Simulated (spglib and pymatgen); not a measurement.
Film: InAg3, Pm-3m (No. 221), a = b = c = 4.1870 Å, α = β = γ = 90.00°.

Substrate: ZnO, P6₃mc (No. 186), a = b = 3.2373 Å, c = 5.2221 Å, α = β = 90.00°, γ = 120.00°; face (001).

### Question
Find a small coincidence cell for low-index faces of InAg3 on ZnO (001), and its misfit.

### Answer
Several could match; the one computed here: lattice matching after Zur and McGill, cells up to 250 Å², about 3 % in length and 1 % in angle, strain as put on the film; geometry alone, chemistry at the interface ignored.

```
film face  film meshes  substrate meshes  area (Å²)  side 1 (Å)  side 2 (Å)  angle (°)  strain 1 (%)  strain 2 (%)
---------  -----------  ----------------  ---------  ----------  ----------  ---------  ------------  ------------
(001)               12                24      217.8       12.95       16.82       90.0          +3.1          +0.4
(110)                7                20      181.5       12.95       14.11       83.4          +3.1          +1.6
(111)                4                13      118.0       11.67       11.67       60.0          -1.4          -1.4
(211)             none                 –          –           –           –          –             –             –
```

ZnO: The structure is the DFT-relaxed one (GGA, GGA+U or r2SCAN) of Materials Project entry mp-2133.

Coordinates from mp-30343 of the Materials Project (computed, not measured). (spglib and pymatgen; tolerance 0.01 Å.)
